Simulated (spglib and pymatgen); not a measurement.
# LiCoPO₄: a form to analyse

```yaml
crystal:
  lattice:
    - [10.19692, 0.00000, 0.00000]
    - [0.00000, 6.02550, 0.00000]
    - [0.00000, 0.00000, 4.76278]
  atoms:
    - { symbol: Li, position: [0.50000, 0.00000, 0.00000] }
    - { symbol: Li, position: [0.00000, 0.00000, 0.50000] }
    - { symbol: Li, position: [0.00000, 0.50000, 0.50000] }
    - { symbol: Li, position: [0.50000, 0.50000, 0.00000] }
    - { symbol: Co, position: [0.27570, 0.25000, 0.48032] }
    - { symbol: Co, position: [0.72430, 0.75000, 0.51968] }
    - { symbol: Co, position: [0.22430, 0.75000, 0.98032] }
    - { symbol: Co, position: [0.77570, 0.25000, 0.01968] }
    - { symbol: P, position: [0.09295, 0.25000, 0.91182] }
    - { symbol: P, position: [0.90705, 0.75000, 0.08818] }
    - { symbol: P, position: [0.40705, 0.75000, 0.41182] }
    - { symbol: P, position: [0.59295, 0.25000, 0.58818] }
    - { symbol: O, position: [0.09975, 0.25000, 0.23449] }
    - { symbol: O, position: [0.90025, 0.75000, 0.76551] }
    - { symbol: O, position: [0.40025, 0.75000, 0.73449] }
    - { symbol: O, position: [0.59975, 0.25000, 0.26551] }
    - { symbol: O, position: [0.44967, 0.25000, 0.70267] }
    - { symbol: O, position: [0.55033, 0.75000, 0.29733] }
    - { symbol: O, position: [0.05033, 0.75000, 0.20267] }
    - { symbol: O, position: [0.94967, 0.25000, 0.79733] }
    - { symbol: O, position: [0.66225, 0.04483, 0.72896] }
    - { symbol: O, position: [0.33775, 0.95517, 0.27104] }
    - { symbol: O, position: [0.83775, 0.95517, 0.22896] }
    - { symbol: O, position: [0.16225, 0.04483, 0.77104] }
    - { symbol: O, position: [0.16225, 0.45517, 0.77104] }
    - { symbol: O, position: [0.83775, 0.54483, 0.22896] }
    - { symbol: O, position: [0.33775, 0.54483, 0.27104] }
    - { symbol: O, position: [0.66225, 0.45517, 0.72896] }
```

### Question
Write the same structure as an XYZ file.

### Answer

```xyz
28
Lattice="10.1969 0.0000 0.0000 0.0000 6.0255 0.0000 0.0000 0.0000 4.7628" Properties=species:S:1:pos:R:3 pbc="T T T"
Li     5.0985     0.0000     0.0000
Li     0.0000     0.0000     2.3814
Li     0.0000     3.0128     2.3814
Li     5.0985     3.0128     0.0000
Co     2.8113     1.5064     2.2877
Co     7.3856     4.5191     2.4751
Co     2.2872     4.5191     4.6690
Co     7.9098     1.5064     0.0937
P      0.9478     1.5064     4.3428
P      9.2491     4.5191     0.4200
P      4.1507     4.5191     1.9614
P      6.0463     1.5064     2.8014
O      1.0171     1.5064     1.1168
O      9.1798     4.5191     3.6460
O      4.0813     4.5191     3.4982
O      6.1156     1.5064     1.2646
O      4.5852     1.5064     3.3467
O      5.6117     4.5191     1.4161
O      0.5132     4.5191     0.9653
O      9.6837     1.5064     3.7975
O      6.7529     0.2701     3.4719
O      3.4440     5.7554     1.2909
O      8.5425     5.7554     1.0905
O      1.6545     0.2701     3.6723
O      1.6545     2.7426     3.6723
O      8.5425     3.2829     1.0905
O      3.4440     3.2829     1.2909
O      6.7529     2.7426     3.4719
```

The structure is the DFT-relaxed one (GGA, GGA+U or r2SCAN) of Materials Project entry mp-18915. By spglib and pymatgen, symprec 0.01 Å.
